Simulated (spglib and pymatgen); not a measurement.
Space group Pmmn, origin choice 1 (No. 59); a = 4.153 Å, b = 16.976 Å, c = 11.900 Å, α = 90.00°, β = 90.00°, γ = 90.00°

```
atom  site  symmetry       x       y       z
----  ----  --------  ------  ------  ------
La      2a       mm2  0.0000  0.0000  0.3421
La      4e       m..  0.0000  0.2560  0.3565
La      4e       m..  0.0000  0.3808  0.0660
La      2b       mm2  0.0000  0.5000  0.3580
Si      2a       mm2  0.0000  0.0000  0.8466
Si      4e       m..  0.0000  0.3769  0.5638
Si      4e       m..  0.0000  0.1236  0.7445
Si      4e       m..  0.0000  0.1243  0.5419
Br      4e       m..  0.0000  0.1922  0.1078
Br      2b       mm2  0.5000  0.0000  0.1377
```

Problem. List all atoms of the conventional cell.

Solution. 32 atoms, in fractional coordinates:

| atom | x | y | z |
|---|---|---|---|
| La | 0.0000 | 0.0000 | 0.3421 |
| La | 0.5000 | 0.5000 | 0.6579 |
| La | 0.0000 | 0.2560 | 0.3565 |
| La | 0.0000 | 0.7440 | 0.3565 |
| La | 0.5000 | 0.2440 | 0.6435 |
| La | 0.5000 | 0.7560 | 0.6435 |
| La | 0.0000 | 0.3808 | 0.0660 |
| La | 0.0000 | 0.6192 | 0.0660 |
| La | 0.5000 | 0.1192 | 0.9340 |
| La | 0.5000 | 0.8808 | 0.9340 |
| La | 0.0000 | 0.5000 | 0.3580 |
| La | 0.5000 | 0.0000 | 0.6420 |
| Si | 0.0000 | 0.0000 | 0.8466 |
| Si | 0.5000 | 0.5000 | 0.1534 |
| Si | 0.0000 | 0.3769 | 0.5638 |
| Si | 0.0000 | 0.6231 | 0.5638 |
| Si | 0.5000 | 0.1231 | 0.4362 |
| Si | 0.5000 | 0.8769 | 0.4362 |
| Si | 0.0000 | 0.1236 | 0.7445 |
| Si | 0.0000 | 0.8764 | 0.7445 |
| Si | 0.5000 | 0.3764 | 0.2555 |
| Si | 0.5000 | 0.6236 | 0.2555 |
| Si | 0.0000 | 0.1243 | 0.5419 |
| Si | 0.0000 | 0.8757 | 0.5419 |
| Si | 0.5000 | 0.3757 | 0.4581 |
| Si | 0.5000 | 0.6243 | 0.4581 |
| Br | 0.0000 | 0.1922 | 0.1078 |
| Br | 0.0000 | 0.8078 | 0.1078 |
| Br | 0.5000 | 0.3078 | 0.8922 |
| Br | 0.5000 | 0.6922 | 0.8922 |
| Br | 0.0000 | 0.5000 | 0.8623 |
| Br | 0.5000 | 0.0000 | 0.1377 |

Structure: Materials Project mp-29560, relaxed with DFT. Worked out with spglib and pymatgen to 0.01 Å.
